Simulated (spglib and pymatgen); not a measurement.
LuGe2: one structure

LuGe₂: orthorhombic, a = 3.9246 Å, b = 15.9403 Å, c = 3.8384 Å, α = 90.00°, β = 90.00°, γ = 90.00°.

Question: Compute d for (100) and (0 1 -1) and their interplanar angle.

Answer: d(100) = 3.925 Å, d(0 1 -1) = 3.732 Å, angle between normals 90.0°; both lie in the zone [011].

Question: Give the spacings of the planes (-2 0 3) and (3 -1 -1) and the angle between them.

Answer: d(-2 0 3) = 1.072 Å, d(3 -1 -1) = 1.235 Å, angle between normals 141.7°; both lie in the zone [372].

Question: Give the spacings of the planes (3 1 -1) and (120) and the angle between them.

Answer: d(3 1 -1) = 1.235 Å, d(120) = 3.521 Å, angle between normals 28.3°; both lie in the zone [2 -1 5].

Coordinates from mp-973906 of the Materials Project (computed, not measured). (spglib and pymatgen; tolerance 0.01 Å.)
